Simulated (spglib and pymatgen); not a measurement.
## CeCu2Si: one structure

```cif
data_Ce4Cu8Si4
_chemical_formula_sum 'Ce4 Si4 Cu8'
_space_group_name_H-M_alt 'Cmcm'
_space_group_IT_number 63
_space_group_name_Hall '-C 2c 2'
_cell_length_a 3.98098
_cell_length_b 17.40313
_cell_length_c 4.07834
_cell_angle_alpha 90.000
_cell_angle_beta 90.000
_cell_angle_gamma 90.000
loop_
_space_group_symop_operation_xyz
  'x, y, z'
  '-x, -y, -z'
  '-x, -y, z+1/2'
  'x, y, -z+1/2'
  'x, -y, -z'
  '-x, y, z'
  '-x, y, -z+1/2'
  'x, -y, z+1/2'
  'x+1/2, y+1/2, z'
  '-x+1/2, -y+1/2, -z'
  '-x+1/2, -y+1/2, z+1/2'
  'x+1/2, y+1/2, -z+1/2'
  'x+1/2, -y+1/2, -z'
  '-x+1/2, y+1/2, z'
  '-x+1/2, y+1/2, -z+1/2'
  'x+1/2, -y+1/2, z+1/2'
loop_
_atom_site_label
_atom_site_type_symbol
_atom_site_symmetry_multiplicity
_atom_site_Wyckoff_symbol
_atom_site_fract_x
_atom_site_fract_y
_atom_site_fract_z
_atom_site_occupancy
Ce1 Ce 4 c 0.00000 0.38986 0.25000 1
Si1 Si 4 c 0.00000 0.17408 0.25000 1
Cu1 Cu 4 c 0.00000 0.03757 0.25000 1
Cu2 Cu 4 c 0.00000 0.24930 0.75000 1
```

Q: Which lines does a powder of this crystal give with Cu Kα1 radiation (λ = 1.54056 Å)?

A: Simulated powder pattern, Cu Kα1, λ = 1.54056 Å (kinematic, ideal powder, no thermal factors, no anomalous dispersion; the 30 strongest lines at most, above 1 %, up to 2θ = 90°):

```json
[
 {"2θ (°)": "24.08", "I/Imax (%)": "15", "hkl": "(021)"},
 {"2θ (°)": "27.14", "I/Imax (%)": "15", "hkl": "(130)"},
 {"2θ (°)": "30.80", "I/Imax (%)": "7.1", "hkl": "(060)"},
 {"2θ (°)": "31.80", "I/Imax (%)": "8.7", "hkl": "(111)"},
 {"2θ (°)": "34.19", "I/Imax (%)": "32", "hkl": "(150)"},
 {"2θ (°)": "35.06", "I/Imax (%)": "100", "hkl": "(131)"},
 {"2θ (°)": "38.04", "I/Imax (%)": "27", "hkl": "(061)"},
 {"2θ (°)": "40.90", "I/Imax (%)": "5.8", "hkl": "(151)"},
 {"2θ (°)": "41.48", "I/Imax (%)": "4.7", "hkl": "(080)"},
 {"2θ (°)": "44.39", "I/Imax (%)": "22", "hkl": "(002)"},
 {"2θ (°)": "45.53", "I/Imax (%)": "21", "hkl": "(200)"},
 {"2θ (°)": "47.32", "I/Imax (%)": "13", "hkl": "(081)"},
 {"2θ (°)": "52.16", "I/Imax (%)": "3.9", "hkl": "(221)"},
 {"2θ (°)": "52.57", "I/Imax (%)": "11", "hkl": "(190)"},
 {"2θ (°)": "52.81", "I/Imax (%)": "4.6", "hkl": "(132)"},
 {"2θ (°)": "55.00", "I/Imax (%)": "2.7", "hkl": "(062)"},
 {"2θ (°)": "55.98", "I/Imax (%)": "2.6", "hkl": "(260)"},
 {"2θ (°)": "57.19", "I/Imax (%)": "14", "hkl": "(152)"},
 {"2θ (°)": "60.78", "I/Imax (%)": "13", "hkl": "(261)"},
 {"2θ (°)": "62.36", "I/Imax (%)": "2.7", "hkl": "(082)"},
 {"2θ (°)": "63.27", "I/Imax (%)": "2.6", "hkl": "(280)"},
 {"2θ (°)": "65.47", "I/Imax (%)": "13", "hkl": "(202)"},
 {"2θ (°)": "67.69", "I/Imax (%)": "13", "hkl": "(1 11 1)"},
 {"2θ (°)": "67.77", "I/Imax (%)": "8.3", "hkl": "(281)"},
 {"2θ (°)": "71.19", "I/Imax (%)": "8.8", "hkl": "(192)"},
 {"2θ (°)": "75.65", "I/Imax (%)": "9.8", "hkl": "(133)"},
 {"2θ (°)": "76.58", "I/Imax (%)": "3.9", "hkl": "(0 14 0)"},
 {"2θ (°)": "76.81", "I/Imax (%)": "2.9", "hkl": "(350)"},
 {"2θ (°)": "77.32", "I/Imax (%)": "9.2", "hkl": "(331)"},
 {"2θ (°)": "77.48", "I/Imax (%)": "3.2", "hkl": "(063)"}
]
```

The structure is the DFT-relaxed one (GGA, GGA+U or r2SCAN) of Materials Project entry mp-1213794. Worked out with spglib and pymatgen to 0.01 Å.
